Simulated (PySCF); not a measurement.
Delta-SCF ions had no search for a lower state. 

## CH3Si, SMILES `[CH-]=[SiH2]` (charge -1, multiplicity 1)

Method: PBE0-D4/def2-TZVPD (PySCF).

The HOMO comes out as -0.11 eV and the vertical detachment energy (Delta-SCF) is 1.79 eV. The total energy is -329.1520 Ha and the cost comes out as around 26 core-seconds (rough).

```xyz
5

C      0.8047     1.0297    -0.2047
Si    -0.3962    -0.1658     0.0453
H      1.8280     0.6153    -0.1850
H     -0.3814    -1.6744     0.2899
H     -1.8551     0.1953     0.0545
```
Charge -1, spin multiplicity 1.
